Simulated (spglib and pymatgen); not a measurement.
Cs2TlBiI6 structure problem

This cell was written in a non-standard basis with a shifted origin.

```
Cs2TlBiI6
1.0
   -7.16059    -9.76704    -4.30113
   -7.45848    -4.28093     2.93754
   -0.08486     9.01635    -1.13250
Bi Cs I Tl
1 2 6 1
Direct
  0.11203   0.13490   0.27064
  0.36203   0.63490   0.77064
  0.86203   0.63490   0.77064
  0.87146   0.61604   0.27064
  0.35260   0.13490   0.75178
  0.87146   0.13490   0.27064
  0.35260   0.13490   0.27064
  0.35260   0.65376   0.27064
  0.87146   0.13490   0.78950
  0.61203   0.13490   0.27064
```

Determine the space group and list the independent atoms.

Cubic, point group m-3m, Pearson symbol cF40; the primitive cell holds 10 atoms. Sites, in one of the equivalent choices of origin:

Space group Fm-3m (No. 225); a = b = c = 12.852 Å, α = β = γ = 90.00°

```tsv
atom	site	symmetry	x	y	z
Cs	8c	-43m	0.2500	0.2500	0.2500
Tl	4b	m-3m	0.5000	0.5000	0.5000
Bi	4a	m-3m	0.0000	0.0000	0.0000
I	24e	4m.m	0.0000	0.0000	0.2406
```

Structure: Materials Project mp-1112501, relaxed with DFT. Analysis: spglib and pymatgen, 0.01 Å.
